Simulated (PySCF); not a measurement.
Gas-phase reaction: 2 AlH + 4 H ⇌ Al2H6

Energies from PySCF, thermal terms from the rigid-rotor harmonic-oscillator model, ideal gas at 1 bar. † marks an energy on the PBE0/def2-TZVP geometry and frequencies; other levels use their own. MP2 and CCSD(T) freeze the core. 6-31G* has spherical d functions here. Open shells (unrestricted): H (multiplicity 2); the rest are closed-shell singlets. B3LYP is the form with VWN-RPA correlation. Al2H6: computed as isolated molecules; such fragments, hydroxides, amides, oligomers or adducts are transient or little studied in the gas. MP2 isn't extrapolated to the basis-set limit. CCSD(T) isn't extrapolated to the basis-set limit.

```json
[
 {"level": "B3LYP/def2-TZVP†", "ΔH°(298 K), kJ": "-1238"},
 {"level": "CCSD(T)/def2-TZVPP†", "ΔH°(298 K), kJ": "[?]"},
 {"level": "HF/6-31G*", "ΔH°(298 K), kJ": "-993"},
 {"level": "MP2/def2-SVP†", "ΔH°(298 K), kJ": "[?]"},
 {"level": "PBE/def2-TZVP†", "ΔH°(298 K), kJ": "-1214"},
 {"level": "PBE0/def2-SVP†", "ΔH°(298 K), kJ": "-1234"},
 {"level": "PBE0/def2-TZVP", "ΔH°(298 K), kJ": "[?]"},
 {"level": "ωB97X-V/def2-TZVP†", "ΔH°(298 K), kJ": "[?]"}
]
```

What belongs in the gaps?


- CCSD(T)/def2-TZVPP†, ΔH°(298 K), kJ: -1241
- MP2/def2-SVP†, ΔH°(298 K), kJ: -1187
- PBE0/def2-TZVP, ΔH°(298 K), kJ: -1232
- ωB97X-V/def2-TZVP†, ΔH°(298 K), kJ: -1274
